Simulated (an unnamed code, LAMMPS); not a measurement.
**A faulty run on liquid mixture of acetonitrile and tetrahydrofuran on GaN(10-10) at 300 K (121 atoms)**

Program: the unnamed code. The cell: 34 N, 24 Ga, 24 C, 1 O and 38 H.

File input.yaml:

```yaml
crystal:
  lattice:
    - [9.567, 0.0, 0.0]
    - [0.0, 10.37, 0.0]
    - [0.0, 0.0, 16.44361]
  atoms:
    - { symbol: "N", position: [0.18333, 0.06196, 0.22394] }
    - { symbol: Ga, position: [0.18333, 0.25, 0.22394] }
    - { symbol: Ga, position: [0.18333, 0.0, 0.0] }
    - { symbol: "N", position: [0.18333, 0.31196, 0.0] }
    - { symbol: "N", position: [0.01667, 0.06196, 0.05599] }
    - { symbol: Ga, position: [0.01667, 0.25, 0.05599] }
    - { symbol: Ga, position: [0.01666, 0.0, 0.16796] }
    - { symbol: "N", position: [0.01666, 0.31196, 0.16796] }
    - { symbol: "N", position: [0.18333, 0.56196, 0.22394] }
    - { symbol: Ga, position: [0.18333, 0.75, 0.22394] }
    - { symbol: Ga, position: [0.18333, 0.5, 0.0] }
    - { symbol: "N", position: [0.18333, 0.81196, 0.0] }
    - { symbol: "N", position: [0.01667, 0.56196, 0.05599] }
    - { symbol: Ga, position: [0.01667, 0.75, 0.05599] }
    - { symbol: Ga, position: [0.01666, 0.5, 0.16796] }
    - { symbol: "N", position: [0.01666, 0.81196, 0.16796] }
    - { symbol: "N", position: [0.51666, 0.06196, 0.22394] }
    - { symbol: Ga, position: [0.51666, 0.25, 0.22394] }
    [... 97 atom lines left out ...]
    - { symbol: C, position: [0.67493, 0.20964, 0.80102] }
    - { symbol: C, position: [0.5345, 0.15186, 0.82017] }
    - { symbol: "N", position: [0.43518, 0.08964, 0.82606] }
    - { symbol: H, position: [0.64927, 0.299, 0.77702] }
    - { symbol: H, position: [0.73331, 0.20344, 0.85684] }
    - { symbol: H, position: [0.72908, 0.16407, 0.75312] }
kpoints:
  mp_grid: { grid: [1, 1, 1] }
hamiltonian:
  xc: lda
scf:
  occupations: { method: gaussian, width: 0.05 }
  max_iter: 5
output:
  forces: true
```

Run with:

```sh
$ dft run input.yaml --threads 4 --pin off --max-ram 8192MiB --backend cpu --events-out ev --progress --plain --runs-dir out
```

Output:

```text
Engine: dft, aarch64-unknown-linux-gnu
Pseudopotentials: kind: paw
Pseudopotential: N, paw, valence charge 5, recommended cutoff 420 eV (normal), N.paw
Pseudopotential: Ga, paw, valence charge 13, recommended cutoff 420 eV (normal), Ga.paw
Pseudopotential: C, paw, valence charge 4, recommended cutoff 420 eV (normal), C.paw
Pseudopotential: O, paw, valence charge 6, recommended cutoff 420 eV (normal), O.paw
Pseudopotential: H, paw, valence charge 1, recommended cutoff 420 eV (normal), H.paw
[... 3 lines on functional and potentials left out ...]
Crystal: 121 atoms, lattice volume = 1631.367 Å³
Basis set: ecut = 420 eV, 31867 PW (Γ)
Bands: 432, of which v1, the nominal top of the filled ones, is band 311 counted from 1 (310 counted from 0)
Symmetry: 1 space group operations
Space group: P1 (ITA 1), of the structure as read, at distance tolerance 1.2e-4 Å
k-points: 1
[... 15 lines on functional and potentials left out ...]
Initial density: superposition of atomic densities (neutral atoms: chi_scale 0, normalization atom), corrected by the library's trained network
Initial wavefunctions: pseudopotential atomic-orbital guess
Functional: x = slater, c = lda
SCF iter   1: F=—  HF=-108650.973057 eV  |F-HF|=—  |Δ(HF+E_count)|=         —  Δρ=1.06e-2  dr2=2.05e0  ethr=1.77e-3  ⟨swp⟩=6.0  Hψ=1897  notcnv=0  defer=24
preconditioner: auto → Resta (q_TF=auto, 2.323 Å⁻¹)  ε∞=3.3  [insulator: Δε(μ)=0.342 eV  Ē_g=15.246 eV  σ=0.050 eV  W_gap=1.00  n_scr=336 (ndim 8)  ℏωp=22.9 eV  f_vac=0.246  D(μ)=0.00/eV (n_scr^D=0)  ε∞_Penn≈3.3]
SCF iter   2: F=—  HF=-108650.537548 eV  |F-HF|=—  |Δ(HF+E_count)|=   4.36e-1  Δρ=4.46e-3  dr2=3.01e-1  ethr=3.29e-4  ⟨swp⟩=3.0  Hψ=656  notcnv=0  defer=106
SCF iter   3: F=—  HF=-108650.478948 eV  |F-HF|=—  |Δ(HF+E_count)|=   5.86e-2  Δρ=2.07e-3  dr2=7.92e-2  ethr=4.83e-5  ⟨swp⟩=1.0  Hψ=975  notcnv=0
automatic band count: iteration 3 solves 360 bands in place of 432: the levels show a gap, and the empty bands left out lie too high to hold charge; the band table lists the bands solved (type scf.n_extra_bands for more)
SCF iter   4: F=—  HF=-108650.465850 eV  |F-HF|=—  |Δ(HF+E_count)|=   1.31e-2  Δρ=1.37e-3  dr2=4.22e-2  ethr=1.27e-5  ⟨swp⟩=1.0  Hψ=963  notcnv=0
SCF iter   5: F=—  HF=-108650.457105 eV  |F-HF|=—  |Δ(HF+E_count)|=   8.75e-3  Δρ=2.92e-4  dr2=3.55e-3  ethr=6.78e-6  ⟨swp⟩=1.0  Hψ=1177  notcnv=0
automatic band count: iteration 5 solves 432 bands in place of 360: the SCF can't look for a level among the bands left out, or has no iteration left to take one in, so it keeps every band
Error: did not converge after 5 iterations: dr2 = 3.55e-3 (threshold 1.00e-6), under the density mixer `msr1`, which `scf.mixing.algorithm: auto` chose by the deck's other keys (type `scf.mixing.algorithm: msr1` to keep it); raise `scf.max_iter`, [...]
```

Elapsed: 11 s, on 4 threads of Arm Neoverse V2, shared host; peak memory 2 GiB.

Reading the cycles: dr2 is the Hartree energy of the density residual (eV), the measure of convergence; HF is the Harris–Foulkes estimate of the energy, which meets the free energy F at convergence.

What is at fault here, and what would mend it?

Too few SCF iterations: scf.max_iter = 5.

The fix is to allow more cycles.

The run ended unconverged.

[Logs are printed without paths, hosts, clocks, repeated set-up lines and the standing remarks that a program may print on its own settings, such as how far it seeks lower states.]

[Hosts, paths, dates, database ids (printed as entryN), source tags and the programs' standing remarks are cut or masked in the printed files.]
